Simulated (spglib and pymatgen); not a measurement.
Y₅Ga₃ in P4/ncc

```cif
data_Ga12Y20
_chemical_formula_sum 'Y20 Ga12'
_space_group_name_H-M_alt 'P4/ncc :1'
_space_group_IT_number 130
_space_group_name_Hall 'P 4ab 2n -1ab'
_cell_length_a 7.64557
_cell_length_b 7.64557
_cell_length_c 14.16449
_cell_angle_alpha 90.000
_cell_angle_beta 90.000
_cell_angle_gamma 90.000
loop_
_space_group_symop_operation_xyz
  'x, y, z'
  '-y+1/2, x+1/2, z'
  '-x, -y, z'
  'y+1/2, -x+1/2, z'
  'x+1/2, -y+1/2, -z+1/2'
  '-y, -x, -z+1/2'
  '-x+1/2, y+1/2, -z+1/2'
  'y, x, -z+1/2'
  '-x+1/2, -y+1/2, -z'
  'y, -x, -z'
  'x+1/2, y+1/2, -z'
  '-y, x, -z'
  '-x, y, z+1/2'
  'y+1/2, x+1/2, z+1/2'
  'x, -y, z+1/2'
  '-y+1/2, -x+1/2, z+1/2'
loop_
_atom_site_label
_atom_site_type_symbol
_atom_site_symmetry_multiplicity
_atom_site_Wyckoff_symbol
_atom_site_fract_x
_atom_site_fract_y
_atom_site_fract_z
_atom_site_occupancy
Y1 Y 16 g 0.33240 0.32835 0.10354 1
Y2 Y 4 c 0.00000 0.50000 0.24623 1
Ga1 Ga 8 f 0.12171 0.12171 0.25000 1
Ga2 Ga 4 c 0.00000 0.50000 0.00159 1
```

Problem. Describe the stacking of atomic layers parallel to (100) and the surface mesh of an ideal cut.

Solution. Surface mesh 7.646 Å × 14.164 Å, angle 90.0°, area 108.30 Å². The stacking repeats (up to a lateral shift) every 7.646 Å. Layers (atoms within 0.1 Å grouped), per mesh:

```json
[
 {"layer": "1", "height (Å)": "0.02", "atoms": "Y4", "gap to next (Å)": "0.37"},
 {"layer": "2", "height (Å)": "0.38", "atoms": "Ga2", "gap to next (Å)": "0.93"},
 {"layer": "3", "height (Å)": "1.31", "atoms": "Ga2 Y2", "gap to next (Å)": "0.93"},
 {"layer": "4", "height (Å)": "2.24", "atoms": "Ga2", "gap to next (Å)": "0.37"},
 {"layer": "5", "height (Å)": "2.61", "atoms": "Y4", "gap to next (Å)": "1.23"},
 {"layer": "6", "height (Å)": "3.84", "atoms": "Y4", "gap to next (Å)": "0.37"},
 {"layer": "7", "height (Å)": "4.20", "atoms": "Ga2", "gap to next (Å)": "0.93"},
 {"layer": "8", "height (Å)": "5.14", "atoms": "Ga2 Y2", "gap to next (Å)": "0.93"},
 {"layer": "9", "height (Å)": "6.07", "atoms": "Ga2", "gap to next (Å)": "0.37"},
 {"layer": "10", "height (Å)": "6.43", "atoms": "Y4", "gap to next (Å)": "1.23"}
]
```

Structure: Materials Project mp-672256, relaxed with DFT. Worked out with spglib and pymatgen to 0.01 Å.
